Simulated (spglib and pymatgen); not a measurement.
Simulated powder pattern, Cu Kα, λ = 1.54184 Å (kinematic, ideal powder, no thermal factors, no anomalous dispersion; the 14 strongest lines at most, above 1 %, up to 2θ = 90°):

| 2θ (°) | I/Imax (%) |
|---|---|
| 18.91 | 9.9 |
| 24.81 | 18 |
| 27.70 | 100 |
| 28.26 | 30 |
| 31.99 | 7.7 |
| 32.15 | 11 |
| 32.94 | 12 |
| 35.52 | 14 |
| 43.32 | 10 |
| 45.99 | 16 |
| 49.68 | 25 |
| 53.05 | 12 |
| 57.21 | 14 |
| 59.12 | 8.7 |

To which candidate does the pattern belong?
(A) Bi2O3, P31c (No. 159), a = b = 7.7609 Å, c = 6.0483 Å, α = β = 90.00°, γ = 120.00°
(B) Bi2O3, P-3m1 (No. 164), a = b = 3.8535 Å, c = 5.9273 Å, α = β = 90.00°, γ = 120.00°
(C) Bi2O3, Pccn (No. 56), a = 5.0551 Å, b = 12.6338 Å, c = 5.5691 Å, α = β = γ = 90.00°
(D) Bi2O3, P6₃mc (No. 186), a = b = 7.6707 Å, c = 5.9256 Å, α = β = 90.00°, γ = 120.00°

C, Bi2O3, Pccn (No. 56), a = 5.0551 Å, b = 12.6338 Å, c = 5.5691 Å, α = β = γ = 90.00°

Other candidates: Bi2O3, DFT-relaxed, Materials Project mp-1105780; Bi2O3, DFT-relaxed, Materials Project mp-1017552; Bi2O3, DFT-relaxed, Materials Project mp-1188316.

Coordinates from mp-556549 of the Materials Project (computed, not measured). By spglib and pymatgen, symprec 0.01 Å.
